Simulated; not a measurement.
Several settings converged on TaCu3Te4 (R3m, 8 atoms in the cell)

```yaml
crystal:
  lattice:
    - [5.94193, 0.00000, 0.00000]
    - [0.00000, 5.94193, 0.00000]
    - [0.00000, 0.00000, 5.94193]
  atoms:
    - { symbol: Ta, position: [0.00486, 0.00486, 0.00486] }
    - { symbol: Cu, position: [0.00000, 0.50000, 0.00000] }
    - { symbol: Cu, position: [0.50000, 0.00000, 0.00000] }
    - { symbol: Cu, position: [0.00000, 0.00000, 0.50000] }
    - { symbol: Te, position: [0.25648, 0.74352, 0.74352] }
    - { symbol: Te, position: [0.74352, 0.74352, 0.25648] }
    - { symbol: Te, position: [0.74352, 0.25648, 0.74352] }
    - { symbol: Te, position: [0.25648, 0.25648, 0.25648] }
```

Base method: LDA (PW92), default PAW files made with PBE (plane waves).

Base settings: basis.ecutwfc = 30.9 Ry; kpoints.mp_grid.grid = 2 2 2; hamiltonian.xc = lda; hamiltonian.pseudopotentials = {kind: paw} (the program's default PAW files); scf.occupations.method = fixed.

The count of work is k-points × plane waves × bands × iterations; it is no time. Core times come from one kind of shared machine, to one figure; runs under 30 s give none.

**The cutoff for other potential files**

Level: DFT, LDA (PW92), plane waves, harder PAW files (source: dft) made with PBE.

In this ladder: hamiltonian.pseudopotentials = {kind: paw, source: dft}.

The second cell is the first with its lattice scaled by 0.98.

The mesh stays at the base's, so the ladder's end is converged at best in this setting alone.

The first pressure column holds the program's estimate of the finite-basis (Pulay) stress, which hides part of the cutoff error; the other is without it.

Only quantities that move along the ladder and can be compared are tabulated; the gap is left out on so coarse a mesh.

| basis.ecutwfc | free energy less the last step's (meV/atom) | energy of the compressed cell less the first (meV/atom) | pressure (GPa) | pressure without the Pulay estimate (GPa) | largest difference of a force vector from the last step's (eV/Å) | count of work / last |
|---|---|---|---|---|---|---|
| 23.2 Ry | 16352.72 | 396.12 | 1.38 | -476.36 | 0.210 | 0.12 |
| 28.3 Ry | 3305.91 | -173.57 | -3.86 | -129.37 | 0.146 | 0.15 |
| 36 Ry | 190.62 | -7.05 | -2.83 | -14.33 | 0.009 | 0.21 |
| 43.7 Ry | 6.79 | -7.33 | -2.95 | -3.39 | 0.000 | 0.28 |
| 51.4 Ry | 2.17 | -7.62 | -2.96 | -2.97 | 0.000 | 0.35 |
| 61.7 Ry | 1.72 | -7.63 | -2.96 | -2.98 | 0.000 | 0.47 |
| 77.2 Ry | 0.45 | -7.62 | -2.96 | -2.98 | 0.000 | 0.65 |
| 102.9 Ry | 0.00 | -7.63 | -2.96 | -2.96 | 0.000 | 1.0 |

Coarsest basis.ecutwfc that holds the forces within 0.02 eV/Å of the last step, with all finer ones: 36 Ry, at 0.21 of the last step's count of work; the step before is off by 0.15 eV/Å.

Coarsest basis.ecutwfc that holds the pressure without the Pulay estimate within 0.2 GPa of the last step, with all finer ones: 51.4 Ry, at 0.35 of the last step's count of work; the step before is off by 0.43 GPa.

Coarsest basis.ecutwfc that holds the free energy within 2 meV/atom of the last step, with all finer ones: 61.7 Ry; the step before is off by 2.2 meV/atom.

The energy difference between the two cells stays within 1 meV/atom of the last step's from 36 Ry on, the total only from 77.2 Ry on: much of the error is common to both cells and cancels.

At the lowest cutoff the pressure without the Pulay estimate lies 473 GPa under the last step's, the usual sign of Pulay stress in an incomplete plane-wave basis.

**The density cutoff**

The second cell is the first with its lattice scaled by 0.98.

The mesh stays at the base's, so the ladder's end is converged at best in this setting alone.

Only quantities that move along the ladder and can be compared are tabulated; the gap is left out on so coarse a mesh.

```tsv
basis.ecutrho_ratio	free energy less the last step's (meV/atom)	energy of the compressed cell less the first (meV/atom)	pressure (GPa)
2	-5.52	-7.58	-2.77
3	-0.14	-7.89	-2.98
4	0.00	-7.90	-2.98
5	0.00	-7.90	-2.98
6	0.00	-7.90	-2.98
8	0.00	-7.90	-2.98
10	0.00	-7.90	-2.98
12	0.00	-7.90	-2.98
16	0.00	-7.90	-2.98
```

Coarsest basis.ecutrho_ratio that holds the free energy within 5 meV/atom of the last step, with all finer ones: 3; the step before is off by 5.5 meV/atom.

Coarsest basis.ecutrho_ratio that holds the pressure within 0.05 GPa of the last step, with all finer ones: 3; the step before is off by 0.21 GPa.

Coarsest basis.ecutrho_ratio that holds the energy of the compressed cell less the first within 0.2 meV/atom of the last step, with all finer ones: 3; the step before is off by 0.32 meV/atom.

The energy difference between the two cells stays within 1 meV/atom of the last step's from 2 on, the total only from 3 on: much of the error is common to both cells and cancels.

**The relaxed cell against the cutoff**

On TaCu3Te4 (P-43m, 8 atoms in the cell): atoms on their sites.

In this ladder: relax = cell and atoms.

The mesh stays at the base's, so the ladder's end is converged at best in this setting alone.

Only quantities that move along the ladder and can be compared are tabulated; the gap is left out on so coarse a mesh.

| basis.ecutwfc | relaxed volume (Å³/atom) | relaxation steps | core time / last (rough) |
|---|---|---|---|
| 18.4 Ry | 24.712 | 61 | 2 |
| 21.7 Ry | 24.493 | 17 | 1 |
| 26.1 Ry | 24.476 | 8 | – |
| 30.9 Ry | 24.443 | 6 | – |
| 37.1 Ry | 24.441 | 6 | 0.7 |
| 46.3 Ry | 24.439 | 6 | 0.8 |
| 61.7 Ry | 24.438 | 6 | 1 |

Coarsest basis.ecutwfc that holds the relaxed volume within 0.024 Å³/atom of the last step, with all finer ones: 30.9 Ry; the step before is off by 0.038 Å³/atom.

At the lowest cutoff the cell relaxes to a volume 1.1 % larger than at the highest. The program relaxes on a stress corrected for the finite basis.

On the base run: the starting cell comes from a database of computed structures (which also holds hypothetical and non-ambient phases and stackings), without a prior relaxation at this level. Its lattice was rescaled by up to half a per cent. One atom was moved a little off its site on purpose.

Left out of this page: 1 run of the series failed or unconverged.

Keys are those of the program.
